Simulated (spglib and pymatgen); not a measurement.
Space group I4/mmm (No. 139); a = b = 4.167 Å, c = 10.176 Å, α = β = γ = 90.00°

| atom | site | symmetry | x | y | z |
|---|---|---|---|---|---|
| Eu | 2a | 4/mmm | 0.0000 | 0.0000 | 0.0000 |
| Cu | 4d | -4m2 | 0.0000 | 0.5000 | 0.2500 |
| Ge | 4e | 4mm | 0.0000 | 0.0000 | 0.3759 |

The cell is strained by -3 % along [110]; perpendicular directions and fractional coordinates are kept.

What space group results, and how do the sites split?

Orthorhombic, point group mmm (order 8, from 16), Pearson symbol oF20. (No energy is implied.) Sites in one of the equivalent settings:

Space group Fmmm (No. 69); a = 5.717 Å, b = 5.894 Å, c = 10.176 Å, α = 90.00°, β = 90.00°, γ = 90.00°

```csv
atom,site,symmetry,x,y,z
Eu,4a,mmm,0.0000,0.0000,0.0000
Cu,8f,222,0.2500,0.2500,0.2500
Ge,8i,mm2,0.0000,0.0000,0.3759
```

Coordinates from mp-3557 of the Materials Project (computed, not measured). By spglib and pymatgen, symprec 0.01 Å.
